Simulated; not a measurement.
# MgS: one structure

A model phase of MgS is hexagonal.

Simulated powder pattern, Cu Kα, λ = 1.54184 Å (kinematic, ideal powder, no thermal factors, no anomalous dispersion; the 18 strongest lines at most, above 1 %, up to 2θ = 90°):

```csv
2θ (°),I/Imax (%)
27.17,1.3
28.84,46
40.04,100
51.11,31
56.04,7.7
59.75,4.8
64.24,7.7
66.83,20
79.25,16
82.44,3.8
86.42,3.4
88.78,18
```

**Question.** What lattice and cell parameters give these lines?

**Answer.** Centring P, a = b = 3.574 Å, c = 3.282 Å, α = β = 90.00°, γ = 120.00°. Lines: 27.17° (0001), 28.84° (1 0 -1 0), 40.04° (1 0 -1 1), 51.11° (1 1 -2 0), 56.04° (0002), 59.75° (2 0 -2 0), 64.24° (1 0 -1 2), 66.83° (2 0 -2 1), 79.25° (1 1 -2 2), 82.44° (2 1 -3 0), 86.42° (2 0 -2 2), 88.78° (2 1 -3 1). The structure behind the pattern has space group P-6m2 (No. 187); the lines alone need not fix it.

Relaxed structure: PBEsol, not spin-polarised, no dispersion term. The cell is a decorated prototype, which may or may not be a known phase. By spglib and pymatgen, symprec 0.01 Å.
